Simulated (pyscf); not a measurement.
`[CH3][N][CH3]` [doublet] + `[H][H]` -> `[CH3][NH][CH3]` + `[H]` [doublet], a hydrogen abstraction (doublet surface; H–H broken, H–N formed). Single points on ωB97X-D3(BJ)/def2-SVP structures (PySCF, gas phase). Energies in kcal/mol from the separated reactants.

Small-basis levels: PySCF, no dispersion term, spherical d functions. AM1 to PM7: differences of heats of formation from MOPAC, which are fitted to 298 K values and so differ in kind from electronic energies by zero-point and thermal terms. GFN2-xTB: tblite. Open shells are spin-unrestricted. 

```json
[
 {"level": "MP2/6-31G*", "barrier": "___", "reaction energy": "-0.4"},
 {"level": "SVWN5/6-31G*", "barrier": "-1.0", "reaction energy": "+4.6"},
 {"level": "PBE/6-31G*", "barrier": "9.5", "reaction energy": "+9.3"},
 {"level": "B3LYP/STO-3G", "barrier": "18.1", "reaction energy": "+31.2"},
 {"level": "B3LYP/LANL2DZ", "barrier": "12.5", "reaction energy": "+11.8"},
 {"level": "B3LYP/6-31G*", "barrier": "___", "reaction energy": "+13.3"},
 {"level": "B3LYP/6-311+G**", "barrier": "14.2", "reaction energy": "+12.0"},
 {"level": "PBE/def2-SVP", "barrier": "5.5", "reaction energy": "+5.5"},
 {"level": "B3LYP/def2-SVP", "barrier": "11.3", "reaction energy": "+9.5"},
 {"level": "GFN2-xTB", "barrier": "-2.7", "reaction energy": "-10.5"},
 {"level": "PM3", "barrier": "36.2", "reaction energy": "+39.0"},
 {"level": "PM7", "barrier": "41.1", "reaction energy": "+55.8"},
 {"level": "ωB97M-D3(BJ)/def2-TZVP", "barrier": "___", "reaction energy": "+8.0"}
]
```

### Question
Complete the blanks.

### Answer

- MP2/6-31G*, barrier: 19.1
- B3LYP/6-31G*, barrier: 15.0
- ωB97M-D3(BJ)/def2-TZVP, barrier: 15.1

Against the last row the barrier runs from -17.8 (GFN2-xTB) to +26.0 kcal/mol (PM7). At SVWN5/6-31G*, B3LYP/STO-3G, GFN2-xTB, PM3, PM7 this geometry lies under one side, so the entry may be no barrier of that level: it is a single point on another level's saddle. ωB97M-D3(BJ)/def2-TZVP has limits of its own. H₃C–N•–CH₃ lies 10.2 kcal/mol over its isomer H₃C–CH•–NH₂ (electronic energy, ωB97M-D3(BJ)/def2-TZVP). H₃C–NH–CH₃ lies 7.8 kcal/mol over its isomer H₃C–CH₂–NH₂ (electronic energy, ωB97M-D3(BJ)/def2-TZVP). This is the saddle that the search found; another between the same sides may lie lower. The angle at the transferred H is 158°.
